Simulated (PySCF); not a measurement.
C2H5BFNO, SMILES NB1OC[C@@H]1F. The structure is a stationary point at PBE-D3(BJ)/def2-SVP. The structure was generated by enumeration; whether it is a known compound was not checked. One conformer was computed; it need not be the lowest.

**Question.** Give the equilibrium geometry at PBE-D3(BJ)/def2-SVP (PySCF confirms it by a frequency run) as Cartesian coordinates in Å. (The exact figures need the calculation; the answer reports its results.)

**Answer.** One answer among several that fit: 
```xyz
11

N      2.0817    -0.1813    -0.2197
B      0.6941    -0.3227    -0.1126
O     -0.1319    -1.1658    -0.8599
C     -1.3193    -0.5605    -0.2617
C     -0.5152     0.3169     0.7275
F     -0.7470     1.6859     0.6428
H      2.6138     0.4712     0.3523
H      2.6352    -0.6862    -0.9126
H     -1.9860    -1.3363     0.1737
H     -1.8838     0.0487    -1.0001
H     -0.6358     0.0002     1.7869
```
